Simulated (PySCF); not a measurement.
C₂H₇BeN, SMILES [BeH][N](C)C. The structure is a stationary point at B3LYP-D3(BJ)/def2-SVP.

All values below come from B3LYP-D3(BJ)/def2-SVP run with PySCF.

Harmonic wavenumbers (cm⁻¹): 193, 205, 239, 296, 383, 585, 611, 827, 1076, 1086, 1104, 1167, 1208, 1356, 1434, 1448, 1456, 1462, 1481, 1506, 2201, 2957, 2963, 3005, 3013, 3086, 3086. Rotational constants (GHz): 9.407, 9.287, 4.967; symmetry number 2.

### Question
Work out the zero-point energy and the ideal-gas rigid-rotor harmonic-oscillator thermochemistry at 298.15 K and 1 atm.

### Answer
ZPE = ½ Σ hcν = ½ × 39433 cm⁻¹ = 56.37 kcal/mol. H − E(el) = 60.58 kcal/mol. Entropy in cal/(mol K): translation 37.89, rotation 22.74, vibration 10.04, total 70.67. G − E(el) = 39.51 kcal/mol. Cp = 21.22 cal/(mol K).
